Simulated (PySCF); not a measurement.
Computed shifts of a molecule C₄H₇FO, HF/pcSseg-1 run with PySCF, GIAO, gas phase, equivalent atoms averaged, in ppm (number of nuclei): ¹³C: 71.5 (1), 52.8 (1), 40.9 (1), 39.1 (1). ¹⁹F: -164.2 (1). ¹H: 4.29 (1), 3.41 (1), 2.84 (1), 2.66 (1), 2.64 (1), 2.45 (1), 1.14 (1). References: ¹⁷O against H2O (σ = 333.0 ppm); ¹³C against TMS (σ = 192.6 ppm); ¹⁹F against CFCl3 (σ = 238.5 ppm); ¹H against TMS (σ = 31.99 ppm), references at their B3LYP-D3(BJ)/def2-TZVP geometries, non-relativistic. Geometry: PBE0-D3(BJ)/def2-SVP. Other conformers were not sampled.

Question: Pick the molecule that these values belong to.
(A) CO/C=C(/C)F
(B) C[C@@]1(F)CCO1
(C) O[C@H]1C[C@@H](F)C1
(D) F[C@H]1CCOC1

Answer: C, O[C@H]1C[C@@H](F)C1
